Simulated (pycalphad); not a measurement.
All values are pycalphad results on the COST 507 light-alloy database (1999) (1 atm), not direct measurements. The data set is of 1999 and partly superseded. Amounts are mole fractions of atoms.

Compare equilibrium and Scheil-Gulliver solidification of Al-22.08Sn-4.533Zn (wt.%).

Both start at the liquidus, 893 K. In full equilibrium the last liquid goes at 486 K (range 407 K), and at 480 K the alloy holds fcc + bct (Sn). With no diffusion in the solid (Scheil-Gulliver, steps of 2 K) the liquid lasts to an invariant point at 471 K (range 422 K), where the last 0.07 of it freezes; the solid then holds fcc 0.93, bct (Sn) 0.06, hcp (Zn) 0.01.

| last step ahead of the change, T (K) | liquid left there | liquid composition there (wt.%) | solids forming below it |
|---|---|---|---|
| 893 | 1.00 | 22.1 Sn, 4.5 Zn | fcc |
| 482 | 0.07 | 90.5 Sn, 9.1 Zn | fcc + hcp (Zn) |
| 471 | 0.07 | 91.8 Sn, 7.9 Zn | bct (Sn) + fcc + hcp (Zn) |
Solids once formed stay as they are in this model, so peritectic reactions do not proceed; the changes are located to one step.
